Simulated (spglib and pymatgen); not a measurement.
```cif
data_Mo8O32Zr4
_chemical_formula_sum 'Zr4 Mo8 O32'
_space_group_name_H-M_alt 'C2/c'
_space_group_IT_number 15
_space_group_name_Hall '-C 2yc'
_cell_length_a 11.63453
_cell_length_b 8.07593
_cell_length_c 7.61501
_cell_angle_alpha 90.000
_cell_angle_beta 122.437
_cell_angle_gamma 90.000
loop_
_atom_site_label
_atom_site_type_symbol
_atom_site_symmetry_multiplicity
_atom_site_Wyckoff_symbol
_atom_site_fract_x
_atom_site_fract_y
_atom_site_fract_z
_atom_site_occupancy
Zr1 Zr 4 e 0.00000 0.02100 0.25000 1
Mo1 Mo 8 f 0.28436 0.22089 0.24070 1
O1 O 8 f 0.37115 0.03805 0.33214 1
O2 O 8 f 0.14868 0.19921 0.28882 1
O3 O 8 f 0.09269 0.11463 0.57805 1
O4 O 8 f 0.34630 0.33690 0.06238 1
```

Treat the ions as point charges Zr +4, Mo +6, O -2: what are the Madelung potentials and the lattice sum per formula unit?

Ewald energy -646.95 eV per Zr(MoO4)2 (-62421 kJ/mol). Potentials: Zr (4e) -41.67 V, Mo (8f) -58.86 V, O (8f at 0.371, 0.038, 0.332) 23.66 V, O (8f at 0.149, 0.199, 0.289) 25.27 V, O (8f at 0.093, 0.115, 0.578) 25.98 V, O (8f at 0.346, 0.337, 0.062) 30.31 V (zero of potential: the cell average). This is the point-charge term alone, without repulsion, polarisation or covalency.

Structure: Materials Project mp-559825, relaxed with DFT. Worked out with spglib and pymatgen to 0.01 Å.
